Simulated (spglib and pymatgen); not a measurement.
A powder of La₅Si₃ is tetragonal.

Simulated powder pattern, Ag Kα, λ = 0.560885 Å (kinematic, ideal powder, no thermal factors, no anomalous dispersion; the 18 strongest lines at most, above 1 %, up to 2θ = 30°):

| 2θ (°) | I/Imax (%) |
|---|---|
| 8.01 | 9.5 |
| 9.23 | 23 |
| 9.24 | 38 |
| 10.81 | 17 |
| 11.31 | 100 |
| 11.33 | 22 |
| 12.21 | 55 |
| 12.67 | 42 |
| 13.82 | 16 |
| 16.71 | 21 |
| 17.95 | 35 |
| 18.48 | 20 |
| 18.79 | 15 |
| 19.39 | 26 |
| 22.51 | 12 |
| 23.19 | 20 |
| 23.49 | 13 |
| 27.17 | 9.4 |

Problem. Index the lines and give the lattice centring and cell parameters.

Solution. Centring I, a = b = 8.034 Å, c = 13.991 Å, α = β = γ = 90.00°. Lines: 8.01° (200), 9.23° (202), 9.24° (211), 10.81° (114), 11.31° (213), 11.33° (220), 12.21° (204), 12.67° (310), 13.82° (006), 16.71° (411)+(402), 17.95° (413), 18.48° (217), 18.79° (316), 19.39° (334), 22.51° (514), 23.19° (417), 23.49° (530), 27.17° (624). The structure behind the pattern has space group I4/mcm (No. 140); the lines alone need not fix it.

Structure: Materials Project mp-10961, relaxed with DFT. By spglib and pymatgen, symprec 0.01 Å.
